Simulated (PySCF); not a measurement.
Gas-phase reaction: SH + H → H₂S

Method: PySCF energies (xtb for GFN2) plus ideal-gas RRHO corrections (1 bar). The comparison is the NASA 1993 polynomial table, which mixes measured and estimated data. † marks an energy on the PBE0/def2-TZVP geometry and frequencies; other levels use their own. MP2 and CCSD(T) freeze the core. Open shells (unrestricted): SH (multiplicity 2), H (multiplicity 2); the rest are closed-shell singlets. GFN2 has no spin-polarisation term. Spin-orbit splitting is ignored; it lowers the true energy and changes the entropy of SH. MP2 isn't extrapolated to the basis-set limit. CCSD(T) isn't extrapolated to the basis-set limit. The table's entry may be an old estimate for SH (not checked at source).

```json
[
 {"level": "table", "ΔH°(298 K), kJ": "-377.8"},
 {"level": "BLYP/def2-TZVP†", "ΔH°(298 K), kJ": "-369.0"},
 {"level": "CCSD(T)/def2-SVP†", "ΔH°(298 K), kJ": "-355.5"},
 {"level": "GFN2-xTB", "ΔH°(298 K), kJ": "-402.9"},
 {"level": "M06-2X/def2-TZVP†", "ΔH°(298 K), kJ": "[?]"},
 {"level": "MP2/def2-SVP†", "ΔH°(298 K), kJ": "[?]"},
 {"level": "PBE0/def2-QZVP†", "ΔH°(298 K), kJ": "[?]"},
 {"level": "ωB97M-V/def2-TZVP†", "ΔH°(298 K), kJ": "[?]"},
 {"level": "ωB97X-V/def2-TZVP†", "ΔH°(298 K), kJ": "-378.1"}
]
```

### Question
Complete the blanks.

### Answer

- M06-2X/def2-TZVP†, ΔH°(298 K), kJ: -375.2
- MP2/def2-SVP†, ΔH°(298 K), kJ: -348.8
- PBE0/def2-QZVP†, ΔH°(298 K), kJ: -371.1
- ωB97M-V/def2-TZVP†, ΔH°(298 K), kJ: -381.4
